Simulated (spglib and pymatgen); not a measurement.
Space group I-43d (No. 220); a = 10.7012 Å, b = 10.7012 Å, c = 10.7012 Å, α = 90.00°, β = 90.00°, γ = 90.00°

```csv
atom,site,symmetry,x,y,z
Li,48e,1,0.0960,0.1304,0.2899
Li,12b,-4..,0.1250,0.5000,0.2500
Au,16c,.3.,0.0451,0.0451,0.0451
```

Primitive lattice vectors (Å):
```
-5.3506   5.3506   5.3506
 5.3506  -5.3506   5.3506
 5.3506   5.3506  -5.3506
```

### Question
Give the reciprocal lattice vectors (with 2π) and the volume of the Brillouin zone.

### Answer
rows in 1/Å:
```
0.0000  0.5872  0.5872
0.5872  0.0000  0.5872
0.5872  0.5872  0.0000
```

Zone volume 0.4048 Å⁻³.

### Question
How many irreducible k-points remain of a Γ-centred 3×3×3 mesh, with time reversal?

### Answer
4 of 27.

The structure is the DFT-relaxed one (GGA, GGA+U or r2SCAN) of Materials Project entry mp-567395. Analysis: spglib and pymatgen, 0.01 Å.
